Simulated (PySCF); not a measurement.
Gas-phase reaction: 3 BCl2OH + 3 HOCl = B3O3Cl3 + 3 H2O + 3 Cl2

Method: PySCF energies (xtb for GFN2) plus ideal-gas RRHO corrections (1 bar). † marks an energy on the PBE0/def2-TZVP geometry and frequencies; other levels use their own. MP2 freezes the core. 6-31G* has spherical d functions here. All species are closed-shell singlets. B3LYP is the form with VWN-RPA correlation. BCl2OH: computed as isolated molecules; such fragments, hydroxides, amides, oligomers or adducts are transient or little studied in the gas. MP2 isn't extrapolated to the basis-set limit.

| level | ΔH°(298 K), kJ |
|---|---|
| B3LYP/6-31G* | -229 |
| GFN2-xTB | -366 |
| HF/6-31G* | -272 |
| HF/def2-TZVP† | (withheld) |
| MP2/def2-SVP† | (withheld) |
| PBE/def2-TZVP† | -244 |
| ωB97X-V/def2-TZVP† | (withheld) |

**Question.** Fill in the missing entries.

**Answer.** 
- HF/def2-TZVP†, ΔH°(298 K), kJ: -328
- MP2/def2-SVP†, ΔH°(298 K), kJ: -235
- ωB97X-V/def2-TZVP†, ΔH°(298 K), kJ: -265
